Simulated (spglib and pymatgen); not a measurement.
## TiPd3 structure problem

Space group P6₃/mmc (No. 194); a = b = 5.5145 Å, c = 8.9896 Å, α = β = 90.00°, γ = 120.00°

| atom | site | symmetry | x | y | z |
|---|---|---|---|---|---|
| Ti | 2a | -3m. | 0.0000 | 0.0000 | 0.0000 |
| Ti | 2c | -6m2 | 0.3333 | 0.6667 | 0.2500 |
| Pd | 6g | .2/m. | 0.5000 | 0.5000 | 0.5000 |
| Pd | 6h | mm2 | 0.3330 | 0.1665 | 0.2500 |

Which lines does a powder of this crystal give with Cu Kα radiation (λ = 1.54184 Å)?

Simulated powder pattern, Cu Kα, λ = 1.54184 Å (kinematic, ideal powder, no thermal factors, no anomalous dispersion; the 30 strongest lines at most, above 1 %, up to 2θ = 90°):

```json
[
 {"2θ (°)": "18.58", "I/Imax (%)": "1.3", "hkl": "(1 0 -1 0)"},
 {"2θ (°)": "21.06", "I/Imax (%)": "5.8", "hkl": "(1 0 -1 1)"},
 {"2θ (°)": "27.25", "I/Imax (%)": "9.6", "hkl": "(1 0 -1 2)"},
 {"2θ (°)": "32.47", "I/Imax (%)": "5.4", "hkl": "(1 1 -2 0)"},
 {"2θ (°)": "35.36", "I/Imax (%)": "1.6", "hkl": "(1 0 -1 3)"},
 {"2θ (°)": "37.67", "I/Imax (%)": "8.2", "hkl": "(2 0 -2 0)"},
 {"2θ (°)": "39.03", "I/Imax (%)": "44", "hkl": "(2 0 -2 1)"},
 {"2θ (°)": "40.12", "I/Imax (%)": "36", "hkl": "(0004)"},
 {"2θ (°)": "42.89", "I/Imax (%)": "100", "hkl": "(2 0 -2 2)"},
 {"2θ (°)": "48.76", "I/Imax (%)": "22", "hkl": "(2 0 -2 3)"},
 {"2θ (°)": "51.65", "I/Imax (%)": "1.1", "hkl": "(2 1 -3 1)"},
 {"2θ (°)": "52.53", "I/Imax (%)": "2.7", "hkl": "(1 1 -2 4)"},
 {"2θ (°)": "54.81", "I/Imax (%)": "2.6", "hkl": "(2 1 -3 2)"},
 {"2θ (°)": "56.21", "I/Imax (%)": "4.8", "hkl": "(2 0 -2 4)"},
 {"2θ (°)": "57.93", "I/Imax (%)": "1.0", "hkl": "(3 0 -3 0)"},
 {"2θ (°)": "64.92", "I/Imax (%)": "9.0", "hkl": "(2 0 -2 5)"},
 {"2θ (°)": "68.00", "I/Imax (%)": "21", "hkl": "(2 2 -4 0)"},
 {"2θ (°)": "72.81", "I/Imax (%)": "1.0", "hkl": "(3 0 -3 4)"},
 {"2θ (°)": "74.71", "I/Imax (%)": "1.1", "hkl": "(3 1 -4 2)"},
 {"2θ (°)": "74.81", "I/Imax (%)": "18", "hkl": "(2 0 -2 6)"},
 {"2θ (°)": "81.29", "I/Imax (%)": "4.7", "hkl": "(4 0 -4 1)"},
 {"2θ (°)": "82.00", "I/Imax (%)": "24", "hkl": "(2 2 -4 4)"},
 {"2θ (°)": "83.84", "I/Imax (%)": "13", "hkl": "(4 0 -4 2)"},
 {"2θ (°)": "85.94", "I/Imax (%)": "4.1", "hkl": "(2 0 -2 7)"},
 {"2θ (°)": "86.64", "I/Imax (%)": "3.6", "hkl": "(0008)"},
 {"2θ (°)": "88.07", "I/Imax (%)": "3.9", "hkl": "(4 0 -4 3)"}
]
```

Structure: Materials Project mp-1105911, relaxed with DFT. Analysis: spglib and pymatgen, 0.01 Å.
